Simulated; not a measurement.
KScS2 (R-3m): ε∞ along x against volume

The cell of KScS2 (R-3m) is scaled evenly and the response computed anew at each volume, on one mesh. The atoms keep their fractional positions. x, y and z are the Cartesian axes of the input cell.

The structure is trigonal, space group R-3m (No. 166). The conventional cell has a = 3.811 Å, b = 3.811 Å, c = 21.719 Å, α = 90.00°, β = 90.00°, γ = 120.00°. Sc on site b has 6 S at 2.61 Å as nearest neighbours. K on site a is surrounded by 6 S at 3.13 Å. S on site c has 3 Sc at 2.61 Å as nearest neighbours.

Method: PBE, independent particles, k-mesh 8×8×8 with interpolation inside its cells, Gaussian parameter 0.1 eV.

Launch of the response step: `dft run input.yaml --threads 4 --pin off --max-ram 8192MiB --backend cpu --events-out ev --progress --plain --runs-dir out`. The series took 8.3 min in all, on 4 threads of Intel(R) Xeon(R) Processor @ 2.50GHz (Skylake/Cascade Lake), with other jobs on the host.

| V/V₀ | V (Å³, primitive cell) | ε∞ along x |
| --- | --- | --- |
| 0.94 | 85.58 | 6.943 |
| 0.96 | 87.40 | 6.868 |
| 0.98 | 89.22 | 6.802 |
| 1.00 | 91.04 | 6.743 |
| 1.02 | 92.86 | 6.691 |
| 1.04 | 94.68 | 6.646 |
| 1.06 | 96.50 | ? |

For small changes the quantity should be close to linear in ln V.

Working, on the rows shown:

| x = ln(V/V₀) | y = ε∞ along x |
| --- | --- |
| -0.0618754 | 6.943 |
| -0.040822 | 6.868 |
| -0.0202027 | 6.802 |
| 0 | 6.743 |
| 0.0198026 | 6.691 |
| 0.0392207 | 6.646 |

Means: x̄ = -0.010646, ȳ = 6.7822. Σ(x − x̄)(y − ȳ) = -0.021, Σ(x − x̄)² = 0.007154. Slope = -0.021 / 0.007154 = -2.936; intercept = ȳ − slope · x̄ = 6.7509. The line misses the rows shown by up to 0.01, in a bent pattern, so a parabola y = c₀ + c₁x + c₂x² is fitted. The sums Σx = -0.063876765, Σx² = 0.0078335586, Σx³ = -0.00024506967, Σx⁴ = 2.0121541e-05, Σy = 40.693, Σxy = -0.45422496 and Σx²y = 0.053650181 in the three normal equations give c₀ = 6.7429, c₁ = -2.766, c₂ = 7.536; the parabola misses the rows by at most 0.00034.

Task: Fill in the last column of the withheld row.

Result: At x = 0.058269 the parabola gives y = 6.6073. The run gave 6.606, so the extrapolation is off by 0.0013, 0.4 % of the range in the table.

Between the rows on either side of x = 0 the slope is (6.691 − 6.802) / (0.019803 − (-0.020203)) = -2.775. So d ln ε∞/d ln V = -0.41 at V₀: ε∞ rises under slight compression. Excitons are left out and so are local fields; PBE gaps are as a rule too small.
